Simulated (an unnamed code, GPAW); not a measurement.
# Screening of a field by 2H-VOSe under W2COS MXene, AA', part 4 of 4

Wanted: the out-of-plane polarisability of 2H-VOSe under W2COS MXene, AA'.

GPAW 26.7.0 and the unnamed code; unnamed-code plane waves; layer without images along its normal, relaxation of atoms and in-plane cell, with D3(BJ) dispersion (the session's first sound run).

So far. Step 9 (Field on): The dipole is now 0.0712 e Å, against -0.040 in the run without a field.

## Step 10: In a field (continued)

Level of this step: GPAW, PAW setups; slab in vacuum (GPAW).

The electrostatic potential energy of an electron (without an applied field's), less the Fermi level, planar mean oscillates, so the rows of the table below give means over windows of 1 Å about each position, cut where the curve ends. Its maxima inside the range that stand out by 2 % of the span (Å: eV): 0.6: 6.80, 8.8: -2.65, 10.3: -10.0, 11.8: 4.95, 14.0: -6.54, 15.7: -13.0, 16.5: -14.2, 18.0: -11.8. Its minima: 8.0: -22.5, 9.8: -15.1, 10.5: -11.5, 13.4: -20.4, 15.0: -26.9, 16.1: -16.3, 17.2: -27.9, 18.3: -13.4.

Electrostatic potential energy of an electron (without an applied field's), less the Fermi level, planar mean against z; means over each step:

```
z (Å)  electrostatic potential energy of an electron (without an applied field's), less the Fermi level, planar mean (eV)
    0                                                                                                                6.29
    1                                                                                                                6.80
    2                                                                                                                6.80
    3                                                                                                                6.80
    4                                                                                                                6.80
    5                                                                                                                6.79
    6                                                                                                                6.56
    7                                                                                                                2.30
    8                                                                                                               -15.9
    9                                                                                                               -5.53
   10                                                                                                               -12.5
   11                                                                                                               -2.72
   12                                                                                                                4.05
   13                                                                                                               -10.9
   14                                                                                                               -10.1
   15                                                                                                               -22.4
   16                                                                                                               -14.7
   17                                                                                                               -22.6
   18                                                                                                               -14.2
   19                                                                                                             -0.0164
   20                                                                                                                3.96
   21                                                                                                                4.06
   22                                                                                                                4.06
   23                                                                                                                4.06
   24                                                                                                                4.06
   25                                                                                                                4.06
   26                                                                                                                4.26
```

The dipole is now 0.127 e Å, against -0.040 in the run without a field.

## Step 11: The series

The members are put on one axis.

This step: induced dipole against applied field (GPAW 26.7.0).

Dipole along the normal against field:

```
field (V/Å)  dipole along the normal (e·Å)
     -0.200                         -0.150
     -0.100                        -0.0948
     -0.050                        -0.0671
      0.000                        -0.0397
      0.050                        -0.0117
      0.100                         0.0159
      0.200                         0.0712
      0.300                          0.127
```

## Step 12: A changed run

One more run, with changed settings.

This step: GPAW, PAW setups; slab in vacuum (GPAW 26.7.0).

run.py

```python
import json
import numpy as np
from ase import Atoms
from gpaw import GPAW, PW

slab = Atoms(
    ['Se', 'V', 'O', 'S', 'W', 'C', 'W', 'O'],
    positions=[
        [0.00000, 1.79319, 8.00000],
        [0.00000, -0.00000, 9.75733],
        [0.00000, 1.79319, 10.64849],
        [0.00000, -0.00000, 13.32062],
        [1.55295, 0.89660, 14.98999],
        [0.00000, 1.79319, 16.12883],
        [0.00000, -0.00000, 17.21885],
        [1.55295, 0.89660, 18.35811]],
    cell=[[3.1059, 0.0, 0.0], [-1.55295, 2.68979, -0.0], [0.0, 0.0, 26.3581]],
    pbc=[True, True, False],
    magmoms=[0.0, 1.0, 0.0, 0.0, 0.0, 0.0, 0.0, 0.0])

slab.calc = GPAW(mode=PW(500), xc='PBE', kpts={'size': (12, 12, 1), 'gamma': True},
                 occupations={'name': 'fermi-dirac', 'width': 0.05}, nbands='160%',
                 convergence={'density': 1e-05}, maxiter=100,
                 poissonsolver={'dipolelayer': 'xy'},
                 symmetry={'tolerance': 1e-3}, txt='slab.txt')
result = {}
energy = slab.get_potential_energy()
fermi = slab.calc.get_fermi_level()
v = slab.calc.get_electrostatic_potential().mean((0, 1)) - fermi
n = slab.calc.get_pseudo_density().mean((0, 1))
L = slab.cell[2, 2]
z = np.arange(len(v)) * L / len(v)
low, high = slab.positions[:, 2].min(), slab.positions[:, 2].max()
below, above = np.interp([low - 1.0, high + 1.0], z, v)
slopes = [np.interp(x, z, np.gradient(v, z)) for x in (low - 1.0, high + 1.0)]
eps = np.array([[slab.calc.get_eigenvalues(k, s) for k in range(len(slab.calc.get_ibz_k_points()))]
                for s in range(slab.calc.get_number_of_spins())]) - fermi
top, bottom = eps[eps < 0].max(), eps[eps > 0].min()
dipole = slab.get_dipole_moment()[2]
print(f'energy {energy:.4f} eV, Fermi level {fermi:.4f} eV, dipole {dipole:.5f} e A')
print(f'potential 1.0 A off the faces, from the Fermi level: lower {below:.4f} eV, upper {above:.4f} eV')
print(f'slope of the potential there: lower {slopes[0]:.5f}, upper {slopes[1]:.5f} eV/A')
print(f'nearest levels on the mesh: {top:.4f} and {bottom:.4f} eV')
print('magnetic moment', round(slab.get_magnetic_moment(), 3))
result.update(energy=energy, fermi=fermi, dipole=dipole, below=below, above=above, slopes=slopes, edges=[top, bottom],
              z=z.tolist(), v=v.tolist(), n=n.tolist(), positions=slab.positions.tolist(),
              forces=slab.get_forces(apply_constraint=False).tolist(), moments=slab.get_magnetic_moments().tolist())
json.dump(result, open('result.json', 'w'))
```

The run is started by

```
OMP_NUM_THREADS=1 OPENBLAS_NUM_THREADS=1 python run.py
```

The program printed:

```text
energy -64.5834 eV, Fermi level 2.1028 eV, dipole -0.03970 e A
potential 1.0 A off the faces, from the Fermi level: lower 1.7194 eV, upper 5.0837 eV
slope of the potential there: lower -9.47541, upper 2.47798 eV/A
nearest levels on the mesh: -0.0107 and 0.0118 eV
magnetic moment 0.62
```

The run finished. A setting was moved off its sound value on purpose, so it serves as a test and not as the result.

The fault put into the input: the potential probed 1 A off the face (probe = 1.0).

## Step 13: Results

| Quantity | Value |
| --- | --- |
| work function, upper and lower face | 5.744 and 4.888 eV |
| dipole along the normal | -0.0397 e Å |
| induced dipole per field | 0.553 e Å per V/Å |
| out-of-plane polarisability per area, α/(ε0 A) | 12.0 Å |

The field induces 0.553 e Å per V/Å, a polarisable thickness α/(ε0 A) of 12.0 Å beside 10.4 Å between the outermost nuclei. A perfect conductor would give the distance between its two image planes; a dielectric of thickness t gives t(1 - 1/ε). The two faces differ by 0.86 eV, the step that the slab's dipole makes (e p/(ε0 A) gives 0.86 eV), so the dipole layer is needed. The induced dipole is linear in the field over this range. The layers' spacing was relaxed with a D3(BJ) dispersion term, which the later single points do not need. The two layers were forced onto one 1×1 cell, so each is strained from its own lattice constant, in some pairs by much; the numbers describe this forced stack. One magnetic start was tried; another order may lie lower. The layer's cell and atoms come from the relaxation; spin-orbit coupling and temperature are left out.

[Logs are printed without paths, hosts, clocks, repeated set-up lines and the standing remarks that a program may print on its own settings, such as how far it seeks lower states.]

[Hosts, paths, dates, database ids (printed as entryN), source tags and the programs' standing remarks are cut or masked in the printed files.]
